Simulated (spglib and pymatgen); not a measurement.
```cif
data_Er12Ni4Si12
_chemical_formula_sum 'Er12 Si12 Ni4'
_space_group_name_H-M_alt 'C2/m'
_space_group_IT_number 12
_space_group_name_Hall '-C 2y'
_cell_length_a 10.21397
_cell_length_b 4.14621
_cell_length_c 13.39621
_cell_angle_alpha 90.000
_cell_angle_beta 110.599
_cell_angle_gamma 90.000
loop_
_atom_site_label
_atom_site_type_symbol
_atom_site_symmetry_multiplicity
_atom_site_Wyckoff_symbol
_atom_site_fract_x
_atom_site_fract_y
_atom_site_fract_z
_atom_site_occupancy
Er1 Er 4 i 0.03048 0.50000 0.38065 1
Er2 Er 4 i 0.39861 0.00000 0.07868 1
Er3 Er 4 i 0.24696 0.50000 0.22790 1
Si1 Si 4 i 0.13778 0.00000 0.54296 1
Si2 Si 4 i 0.04659 0.00000 0.23648 1
Si3 Si 4 i 0.11496 0.00000 0.07650 1
Ni1 Ni 4 i 0.24727 0.00000 0.40228 1
```

**Question.** How many optical modes are there at Γ, of which symmetry, and which show in IR and Raman spectra?

**Answer.** Point group 2/m, 14 atoms in the primitive cell, 42 modes. Γ = 14Ag + 7Bg + 7Au + 14Bu. Acoustic: Au + 2Bu. IR active: 6Au + 12Bu. Raman active: 14Ag + 7Bg. Silent: none. (Labels as in phonopy's character tables, standard setting.)

The structure is the DFT-relaxed one (GGA, GGA+U or r2SCAN) of Materials Project entry mp-569818. Analysis: spglib and pymatgen, 0.01 Å.
